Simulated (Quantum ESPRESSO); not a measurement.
A self-consistent single point of a defect of Pd (1 atoms in the cell) with Quantum ESPRESSO.

Computed with PBE, PSlibrary PAW (PBE) pseudopotentials (plane waves; Quantum ESPRESSO).

The change in words: 2 x 1 x 1 supercell, one Pd atom taken out, nothing relaxed; K_POINTS: automatic 14 14 14 0 0 0 → automatic 7 14 14 0 0 0. Reference geometry:
```
Pd
1.0
    0.00000     1.95084     1.95084
    1.95084     0.00000     1.95084
    1.95084     1.95084     0.00000
Pd
1
Direct
  0.00000   0.00000   0.00000
```

Reference input (self-consistent single point, DFT, PBE, plane waves, PSlibrary PAW (PBE) pseudopotentials): ecutwfc = 40 Ry; ecutrho = 480 Ry; occupations = smearing; smearing = fermi-dirac; degauss = 0.0073499 Ry; potentials = {Pd: Pd.pbe-n-kjpaw_psl.1.0.0.UPF}; K_POINTS = automatic 14 14 14 0 0 0; conv_thr = 1e-10 Ry; mixing_beta = 0.7. This run's input differs from it in these lines:

```diff
@@ -25,7 +25,7 @@
 ATOMIC_POSITIONS {angstrom}
-Pd    0.0000000000    0.0000000000    0.0000000000
+Pd    0.0000000000    1.9508350000    1.9508350000
 K_POINTS {automatic}
-14 14 14  0 0 0
+7 14 14  0 0 0
 CELL_PARAMETERS {bohr}
-   0.0000000000     3.6865438643     3.6865438643
+   0.0000000000     7.3730877287     7.3730877287
    3.6865438643     0.0000000000     3.6865438643
```

Output (repeated stretches shortened):

```
     Self-consistent Calculation

     iteration #  1     ecut=    40.00 Ry     beta= 0.70

---- Real-time Memory Report at c_bands before calling an iterative solver
           159 MiB given to the printing process from OS
            45 MiB allocation reported by mallinfo(arena+hblkhd)
------------------

     Threshold (ethr) on eigenvalues was too large:
     Diagonalizing with lowered threshold

---- Real-time Memory Report at c_bands before calling an iterative solver
           180 MiB given to the printing process from OS
            54 MiB allocation reported by mallinfo(arena+hblkhd)
------------------

   [... lines left out ...]

---- Real-time Memory Report at c_bands before calling an iterative solver
           186 MiB given to the printing process from OS
            60 MiB allocation reported by mallinfo(arena+hblkhd)
------------------

     total energy              =    -330.99265626 Ry
     estimated scf accuracy    <          2.7E-10 Ry

     iteration #  8     ecut=    40.00 Ry     beta= 0.70

---- Real-time Memory Report at c_bands before calling an iterative solver
           186 MiB given to the printing process from OS
            60 MiB allocation reported by mallinfo(arena+hblkhd)
------------------
     End of self-consistent calculation

     the Fermi energy is     4.0542 ev

!    total energy              =    -330.99265626 Ry
     estimated scf accuracy    <          1.5E-11 Ry
     smearing contrib. (-TS)   =      -0.00613018 Ry
     internal energy E=F+TS    =    -330.98652609 Ry

      -> PAW hartree energy AE =      56.26924541 Ry
      -> PAW hartree energy PS =     -56.07373978 Ry
      -> PAW xc energy AE      =    -287.51797437 Ry
      -> PAW xc energy PS      =      21.39555418 Ry
      -> total E_H with PAW    =      20.32787217 Ry
      -> total E_XC with PAW   =    -287.63102062 Ry

     convergence has been achieved in   8 iterations

     Forces acting on atoms (cartesian axes, Ry/au):

     atom    1 type  1   force =     0.00000000    0.00000000    0.00000000

     Total force =     0.000000     Total SCF correction =     0.000000

          total   stress  (Ry/bohr**3)                   (kbar)     P=      -74.35
  -0.00050542  -0.00015612  -0.00015612          -74.35      -22.97      -22.97
  -0.00015612  -0.00050542   0.00015612          -22.97      -74.35       22.97
  -0.00015612   0.00015612  -0.00050542          -22.97       22.97      -74.35

   JOB DONE.
```

The run converged in 8 iterations. Against the reference run the free energy rises by 1.09 eV/atom.

The starting cell has typed, rounded lattice constants, without a prior relaxation at this level. Its lattice was rescaled by up to half a per cent. Spin polarisation is off.
